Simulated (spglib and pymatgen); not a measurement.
Space group P2₁3 (No. 198); a = 10.0922 Å, b = 10.0922 Å, c = 10.0922 Å, α = 90.00°, β = 90.00°, γ = 90.00°

```tsv
atom	site	symmetry	x	y	z
K	4a	.3.	0.3193	0.3193	0.3193
K	4a	.3.	0.8135	0.8135	0.8135
Rb	4a	.3.	0.5718	0.5718	0.5718
Bi	4a	.3.	0.0319	0.0319	0.0319
Se	12b	1	0.0028	0.7768	0.1058
```

In the conventional cell, repeated periodically, the K atom at (0.3193, 0.3193, 0.3193) of the first cell is replaced by Sc; no atom relaxes.

Task: Which space group has the crystal after this change?

Result: Trigonal, point group 3 (order 3, from 12), Pearson symbol hR28. Sites in one of the equivalent settings:

Space group R3, hexagonal axes (No. 146); a = 14.273 Å, b = 14.273 Å, c = 17.480 Å, α = 90.00°, β = 90.00°, γ = 120.00°

```tsv
atom	site	symmetry	x	y	z
K	9b	1	0.4538	0.0462	0.2269
Sc	3a	3.	0.0000	0.0000	0.3193
K	9b	1	0.1243	0.3757	0.0622
K	3a	3.	0.0000	0.0000	0.8135
Rb	9b	1	0.2855	0.2145	0.1427
Rb	3a	3.	0.0000	0.0000	0.5718
Bi	9b	1	0.2092	0.3546	0.3227
Bi	3a	3.	0.0000	0.0000	0.0319
Se	9b	1	0.4817	0.2923	0.2951
Se	9b	1	0.1637	0.2189	0.4421
Se	9b	1	0.4627	0.1458	0.0401
Se	9b	1	0.0541	0.2255	0.2228
```

Structure: Materials Project mp-621964, relaxed with DFT. (spglib and pymatgen; tolerance 0.01 Å.)
